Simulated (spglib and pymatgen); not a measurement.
A powder of Dy2Fe17C3 is trigonal.

Simulated powder pattern, Mo Kα, λ = 0.71073 Å (kinematic, ideal powder, no thermal factors, no anomalous dispersion; the 18 strongest lines at most, above 1 %, up to 2θ = 45°):

| 2θ (°) | I/Imax (%) |
|---|---|
| 13.60 | 42 |
| 14.83 | 13 |
| 16.42 | 39 |
| 17.02 | 30 |
| 18.98 | 75 |
| 19.13 | 100 |
| 19.51 | 21 |
| 19.57 | 35 |
| 19.65 | 16 |
| 21.38 | 15 |
| 27.08 | 24 |
| 27.17 | 14 |
| 27.35 | 14 |
| 27.40 | 22 |
| 30.32 | 15 |
| 33.19 | 19 |
| 33.98 | 18 |
| 38.51 | 13 |

Q: Index the lines and give the lattice centring and cell parameters.

A: Centring R, a = 8.6203 Å, b = 8.6203 Å, c = 12.5435 Å, α = 90.00°, β = 90.00°, γ = 120.00°. Lines: 13.60° (1 1 -2 3), 14.83° (2 1 -3 1), 16.42° (3 0 -3 0), 17.02° (0 2 -2 4), 18.98° (2 2 -4 0), 19.13° (3 0 -3 3)+(0 3 -3 3), 19.51° (2 1 -3 4), 19.57° (0006), 19.65° (2 0 -2 5), 21.38° (2 2 -4 3), 27.08° (1 4 -5 3)+(4 1 -5 3), 27.17° (2 1 -3 7), 27.35° (3 2 -5 4), 27.40° (2 2 -4 6), 30.32° (3 3 -6 3), 33.19° (6 0 -6 0), 33.98° (3 0 -3 9)+(0 3 -3 9), 38.51° (4 4 -8 0). The structure behind the pattern has space group R-3m, hexagonal axes (No. 166); the lines alone need not fix it.

Coordinates from mp-1190738 of the Materials Project (computed, not measured). Analysis: spglib and pymatgen, 0.01 Å.
